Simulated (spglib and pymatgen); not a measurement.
Simulated powder pattern, Fe Kα, λ = 1.93735 Å (kinematic, ideal powder, no thermal factors, no anomalous dispersion; the 14 strongest lines at most, above 1 %, up to 2θ = 90°):

| 2θ (°) | I/Imax (%) |
|---|---|
| 30.49 | 35 |
| 35.18 | 40 |
| 38.86 | 36 |
| 40.36 | 100 |
| 42.75 | 95 |
| 43.67 | 71 |
| 46.25 | 22 |
| 58.01 | 17 |
| 60.62 | 16 |
| 66.27 | 19 |
| 67.99 | 27 |
| 69.37 | 13 |
| 77.64 | 23 |
| 81.18 | 16 |

Q: To which candidate does the pattern belong?
(A) YF3, P-3c1 (No. 165), a = b = 6.7593 Å, c = 6.9443 Å, α = β = 90.00°, γ = 120.00°
(B) Y3Al2, P4₂/mnm (No. 136), a = b = 8.2363 Å, c = 7.6781 Å, α = β = γ = 90.00°
(C) YbAl2, Fd-3m, origin choice 1 (No. 227), a = b = c = 7.9730 Å, α = β = γ = 90.00°
(D) YSi2, P6/mmm (No. 191), a = b = 4.0755 Å, c = 3.9901 Å, α = β = 90.00°, γ = 120.00°

A: B, Y3Al2, P4₂/mnm (No. 136), a = b = 8.2363 Å, c = 7.6781 Å, α = β = γ = 90.00°

Other candidates: YF3, DFT-relaxed, Materials Project mp-1191736; YbAl2, DFT-relaxed, Materials Project mp-969; YSi2, DFT-relaxed, Materials Project mp-2568.

Structure: Materials Project mp-16723, relaxed with DFT. Analysis: spglib and pymatgen, 0.01 Å.
